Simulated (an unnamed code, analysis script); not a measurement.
**Free-standing square Ti monolayer, spacing 3.069 Å: E(M) from dE/dM**

Runs at fixed total moment give both an energy and the field that holds the moment. Check by hand that one is the integral of the other for a free-standing square Ti monolayer, spacing 3.069 Å, and predict a withheld energy.

Calculated with the unnamed code; PBEsol, PAW set soft_1 (files made for PBE).

**1. Starting point**

The cell holds 1 atom: 1 Ti. Its edges and angles: a = 3.069 Å, b = 3.069 Å, c = 14.000 Å, α = 90.0°, β = 90.0°, γ = 90.0°. An idealised lattice of chosen spacing, in vacuum. Vacuum lies along c.

**2. One of the runs**

Input file input.yaml:

```yaml
crystal:
  lattice:
    - [3.069, 0.0, 0.0]
    - [0.0, 3.069, 0.0]
    - [0.0, 0.0, 14.0]
  atoms:
    - { symbol: Ti, position: [0.0, 0.0, 0.5], spin: 0.227 }
magnetization:
  spin_polarized: true
  initial_magnetization: 0.227
  spin_locking: { lock_magnetization: hard }
kpoints:
  mp_grid: { grid: [18, 18, 1] }
hamiltonian:
  xc: pbesol
  pseudopotentials: { kind: paw, paw: { folder: soft_1 }, xc_functional: pbe }
scf:
  occupations: { method: fermi_dirac, width: 0.1 }
  max_iter: 120
  convergence: { dr2_threshold: 1.0e-08 }
  lower_state_search: "off"
basis:
  ecutwfc: 420.0
```

Command:

```bash
$ dft run input.yaml --threads 1 --pin off --max-ram 2560MiB --backend cpu --events-out ev --progress --plain --runs-dir out
```

Numbers of over 12 decimals in the logs are rounded to 6 here.

The program printed:

```text
Engine: dft, aarch64-unknown-linux-gnu
Pseudopotentials: kind: paw
Pseudopotential: Ti, paw, valence charge 12, recommended cutoff 420 eV (normal), soft_1/Ti.paw
Functional definition: PBEsol
  exchange = pbesol_x
  correlation = pbesol_c
Crystal: 1 atoms, lattice volume = 131.863 Å³
Basis set: ecut = 420 eV, 2583 PW (Γ)
[...]
E_nonlocal   = 63.590273
  E_hartree    = 1615.973143
  E_xc         = -110.526241
  E_vxc        = -138.679138  (∫ρ·V_xc dr)
  E_paw        = -1017.534816  (= ΣΔE_a)
  E_vpaw       = -173.752802  (= ΣTr[D̂ρ^β])
  E_aug_tail   = -0.000079  (compensation charges beyond the density's cutoff)
  E_ewald      = 296.196853
  E_core_change = 0.139385  (= ΣΔE_core)
  E_smearing   = -0.163223  (= −TS)
  E_closure    = 0.000000  (closes the sum)
  Σ components = -2470.751083   (vs F -2470.751083, Δ=0.00e0)
[key lines of the parts left out:]
SCF converged after 14 iterations
Magnetization: 0.2270 μB (6.1135 up, 5.8865 down)
Free energy (F): -2470.751083 eV
Fermi energy:    -1.368246 (↑ -1.401238, ↓ -1.335254) eV
```

Run time: 11 s. Hardware: 1 thread of Arm Neoverse V2, shared host; peak memory 0.46 GiB.

**3. The table**

The runs differ in the fixed total moment M alone. Energies count from a run without spin. The field is B = (E_F↑ − E_F↓)/2μB.

| M (μB a cell) | E (meV a cell) | B (T) |
| --- | --- | --- |
| 0.227 | -3.76 | -570 |
| 0.455 | -14.90 | -1110 |
| 0.682 | -32.75 | -1597 |
| 0.909 | -56.62 | -2027 |
| 1.136 | -85.75 | -2398 |
| 1.364 | -119.50 | -2703 |
| 1.591 | -156.49 | -2905 |
| 1.818 | -194.90 | -2881 |
| 2.045 | -228.86 | -2047 |
| 2.273 | ? | -341 |
| 2.5 | -240.33 | 863 |

Wanted: E at M = 2.273 μB.

**4. The relation**

Moving δN electrons from the down to the up channel costs (E_F↑ − E_F↓) δN and raises M by 2 μB δN, so dE/dM = (E_F↑ − E_F↓)/2μB = B, and one tesla is 0.05788 meV per μB. Between neighbours the trapezoid rule gives ΔE ≈ ½ (B₁ + B₂) ΔM × 0.05788:

| from M | to M | ΔE by the rule (meV) | ΔE of the runs (meV) |
| --- | --- | --- | --- |
| 0.227 | 0.455 | -11.09 | -11.14 |
| 0.455 | 0.682 | -17.78 | -17.85 |
| 0.682 | 0.909 | -23.81 | -23.87 |
| 0.909 | 1.136 | -29.07 | -29.14 |
| 1.136 | 1.364 | -33.66 | -33.74 |
| 1.364 | 1.591 | -36.84 | -36.99 |
| 1.591 | 1.818 | -38.01 | -38.41 |
| 1.818 | 2.045 | -32.38 | -33.96 |
| 2.045 | 2.273 | -15.76 | ? |
| 2.273 | 2.5 | 3.43 | ? |

So E(2.273) ≈ -228.86 + ½ × (-2047 + -341) × 0.228 × 0.05788 = -244.6 meV.

**5. Where the field vanishes**

B changes sign from negative to positive between 2.273 and 2.5 μB, a minimum of E. Linear interpolation puts B = 0 at M = 2.273 + 341 × 0.227 / 1204 = 2.34 μB.

**6. Outcome**

| Property | Result |
| --- | --- |
| predicted energy | -245 meV |
| computed energy | -244 meV |
| moment at B = 0, by hand and by a free run | 2.34 and 2.33 μB |

In words: The rule predicts -244.6 meV, and the run gave -244.2 meV; the trapezoid rule takes B as linear between the points. A free run settled at 2.33 μB, against 2.34 μB by hand. Only parallel starts were used; spin–orbit coupling and spin fluctuations are left out. Energies are free energies at a smearing of 0.1 eV, and with partly filled levels differences shift, at times strongly, as the smearing goes to zero. The cell was taken as built, with atoms unrelaxed. In doubt: the program's search for lower states was switched off, so a lower magnetic state than those reached may exist.

[Logs and program files are shortened in this print: banners, set-up blocks, solver, clock and traceback lines can be left out without a mark of their own.]

[Logs are printed without paths, hosts, clocks, repeated set-up lines and the standing remarks that a program may print on its own settings, such as how far it seeks lower states.]

[Hosts, paths, dates, database ids (printed as entryN), source tags and the programs' standing remarks are cut or masked in the printed files.]
